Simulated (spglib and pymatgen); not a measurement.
**Li$_{5}$Mg in P-62m**

```cif
data_Li5Mg
_chemical_formula_sum 'Li5 Mg1'
_space_group_name_H-M_alt 'P-62m'
_space_group_IT_number 189
_space_group_name_Hall 'P -6 -2'
_cell_length_a 5.27413
_cell_length_b 5.27413
_cell_length_c 5.05320
_cell_angle_alpha 90.000
_cell_angle_beta 90.000
_cell_angle_gamma 120.000
loop_
_atom_site_label
_atom_site_type_symbol
_atom_site_symmetry_multiplicity
_atom_site_Wyckoff_symbol
_atom_site_fract_x
_atom_site_fract_y
_atom_site_fract_z
_atom_site_occupancy
Li1 Li 3 f 0.00000 0.33225 0.00000 1
Li2 Li 2 d 0.33333 0.66667 0.50000 1
Mg1 Mg 1 b 0.00000 0.00000 0.50000 1
```

Question: How many optical modes are there at Γ, of which symmetry, and which show in IR and Raman spectra?

Answer: Point group -6m2, 6 atoms in the primitive cell, 18 modes. Γ = A1' + A2' + 5E' + A1'' + 3A2'' + E''. Acoustic: E' + A2''. IR active: 4E' + 2A2''. Raman active: A1' + 4E' + E''. Silent: A2' + A1''. (Labels as in phonopy's character tables, standard setting.)

Structure: Materials Project mp-865604, relaxed with DFT. (spglib and pymatgen; tolerance 0.01 Å.)
